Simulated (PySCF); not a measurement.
Gas-phase reaction: 4 BCl2OH ⇌ 2 BH2Cl + O3 + B2O + 3 Cl2

Computed with PySCF (xtb for GFN2) and rigid-rotor harmonic-oscillator thermochemistry at 1 bar. † marks an energy on the PBE0/def2-TZVP geometry and frequencies; other levels use their own. MP2 freezes the core. All species are closed-shell singlets. B3LYP is the form with VWN-RPA correlation. BCl2OH, BH2Cl: computed as isolated molecules; such fragments, hydroxides, amides, oligomers or adducts are transient or little studied in the gas. MP2 isn't extrapolated to the basis-set limit. Strong static correlation: O3, B2O.

```json
[
 {"level": "B3LYP/def2-TZVP†", "ΔH°(298 K), kJ": "2543"},
 {"level": "BLYP/def2-TZVP†", "ΔH°(298 K), kJ": "___"},
 {"level": "GFN2-xTB", "ΔH°(298 K), kJ": "___"},
 {"level": "MP2/def2-SVP†", "ΔH°(298 K), kJ": "2832"},
 {"level": "PBE0/def2-SVP†", "ΔH°(298 K), kJ": "___"},
 {"level": "PBE0/def2-TZVP", "ΔH°(298 K), kJ": "___"},
 {"level": "r2SCAN/def2-TZVP†", "ΔH°(298 K), kJ": "2660"},
 {"level": "ωB97X-V/def2-TZVP†", "ΔH°(298 K), kJ": "2628"}
]
```

Question: Fill in the missing entries.

Answer: 
- BLYP/def2-TZVP†, ΔH°(298 K), kJ: 2412
- GFN2-xTB, ΔH°(298 K), kJ: 2120
- PBE0/def2-SVP†, ΔH°(298 K), kJ: 2807
- PBE0/def2-TZVP, ΔH°(298 K), kJ: 2648
